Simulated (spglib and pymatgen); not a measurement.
# KSrGdWO6: a form to analyse

```
CELL_PARAMETERS angstrom
      0.00000     4.22225     4.22225
      4.22225     0.00000     4.22225
      4.22225     4.22225     0.00000
ATOMIC_POSITIONS crystal
  K  0.25000 0.25000 0.25000
  Sr 0.75000 0.75000 0.75000
  Gd 0.00000 0.00000 0.00000
  W  0.50000 0.50000 0.50000
  O  0.73133 0.26867 0.26867
  O  0.73133 0.73133 0.26867
  O  0.26867 0.73133 0.73133
  O  0.26867 0.26867 0.73133
  O  0.26867 0.73133 0.26867
  O  0.73133 0.26867 0.73133
```

Problem. Compute the reciprocal basis b1, b2, b3 (a_i·b_j = 2π δ_ij).

Solution. rows in 1/Å:
```
-0.7441   0.7441   0.7441
 0.7441  -0.7441   0.7441
 0.7441   0.7441  -0.7441
```

Zone volume 1.648 Å⁻³.

Problem. Reduce the Γ-centred 5×5×5 Monkhorst–Pack mesh by symmetry and time reversal: how many points are left?

Solution. 10 of 125.

Problem. Give a standard band path and its points in this reciprocal basis.

Solution. One answer among several that fit: the path of Hinuma et al. (seekpath, lattice type cF2): Γ–X, X–U, K–Γ, Γ–L, L–W, W–X.

```csv
point,k1,k2,k3
Γ,0.0000,0.0000,0.0000
X,0.5000,0.0000,0.5000
U,0.6250,0.2500,0.6250
K,0.3750,0.3750,0.7500
L,0.5000,0.5000,0.5000
W,0.5000,0.2500,0.7500
```

Structure: Materials Project mp-1518594, relaxed with DFT. Worked out with spglib and pymatgen to 0.01 Å.
